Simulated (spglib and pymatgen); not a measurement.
## Pr$_{2}$Pd$_{2}$Pb in P4/mbm

Space group P4/mbm (No. 127); a = b = 8.029 Å, c = 3.831 Å, α = β = γ = 90.00°

```tsv
atom	site	symmetry	x	y	z
Pr	4h	m.2m	0.1767	0.3233	0.5000
Pd	4g	m.2m	0.3776	0.1224	0.0000
Pb	2a	4/m..	0.0000	0.0000	0.0000
```

In the conventional cell, repeated periodically, the Pr atom at (0.1767, 0.3233, 0.5000) of the first cell is removed; no atom relaxes.

Q: What space group results, and how do the sites split?

A: Orthorhombic, point group mm2 (order 4, from 16), Pearson symbol oS18. (No energy is implied.) Sites in one of the equivalent settings:

Space group Amm2 (No. 38); a = 3.831 Å, b = 11.355 Å, c = 11.355 Å, α = 90.00°, β = 90.00°, γ = 90.00°

| atom | site | symmetry | x | y | z |
|---|---|---|---|---|---|
| Pr | 4e | m.. | 0.5000 | 0.3233 | 0.5000 |
| Pr | 2b | mm2 | 0.5000 | 0.5000 | 0.8233 |
| Pd | 4d | m.. | 0.0000 | 0.3776 | 0.0000 |
| Pd | 2a | mm2 | 0.0000 | 0.0000 | 0.1224 |
| Pd | 2a | mm2 | 0.0000 | 0.0000 | 0.8776 |
| Pb | 4d | m.. | 0.0000 | 0.2500 | 0.2500 |

The structure is the DFT-relaxed one (GGA, GGA+U or r2SCAN) of Materials Project entry mp-672187. Analysis: spglib and pymatgen, 0.01 Å.
